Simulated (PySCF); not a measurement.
Gas-phase reaction: SiF₂ + 2 SiH + SiH₂F₂ = 4 SiHF

Computed with PySCF and rigid-rotor harmonic-oscillator thermochemistry at 1 bar. † marks an energy on the PBE0/def2-TZVP geometry and frequencies; other levels use their own. MP2 and CCSD(T) freeze the core. 6-31G* has spherical d functions here. Open shells (unrestricted): SiH (multiplicity 2, electronic degeneracy 4); the rest are closed-shell singlets. Spin-orbit splitting is ignored; it lowers the true energy and changes the entropy of SiH. B3LYP is the form with VWN-RPA correlation. SiHF: computed as isolated molecules; such fragments, hydroxides, amides, oligomers or adducts are transient or little studied in the gas. MP2 isn't extrapolated to the basis-set limit; its ΔH°(298 K) is 72.4 kJ in def2-SVP and 61.9 kJ in def2-TZVPP. CCSD(T) isn't extrapolated to the basis-set limit; its ΔH°(298 K) is 52.8 kJ in def2-SVP and 52.6 kJ in def2-TZVPP. The harmonic model lacks anharmonicity and excited electronic states, which grow with temperature; levels with a mode under 35 cm⁻¹ are left out. Warning, large T1 diagnostic: SiH (CCSD(T)/def2-TZVPP†).

ΔH° and ΔS° at 298 K: B3LYP/6-31G* 54 kJ, 40 J/K; B3LYP/def2-TZVP† 39 kJ, 40 J/K; CCSD(T)/def2-TZVPP† 53 kJ, 40 J/K; HF/def2-TZVP† 140 kJ, 40 J/K; MP2/def2-TZVPP† 62 kJ, 40 J/K.

With the heat capacities included, give log10 K (1 bar) at 500, 800, 1400, 1800, 2000 K from B3LYP/6-31G*, B3LYP/def2-TZVP†, CCSD(T)/def2-TZVPP†, HF/def2-TZVP†, MP2/def2-TZVPP†.


```csv
T (K),B3LYP/6-31G*,B3LYP/def2-TZVP†,CCSD(T)/def2-TZVPP†,HF/def2-TZVP†,MP2/def2-TZVPP†
500,-3.6,-2.0,-3.4,-12.6,-4.4
800,-1.5,-0.6,-1.4,-7.2,-2.1
1400,-0.1,0.4,-0.1,-3.4,-0.4
1800,0.2,0.7,0.3,-2.3,0.0
2000,0.4,0.7,0.4,-1.9,0.2
```
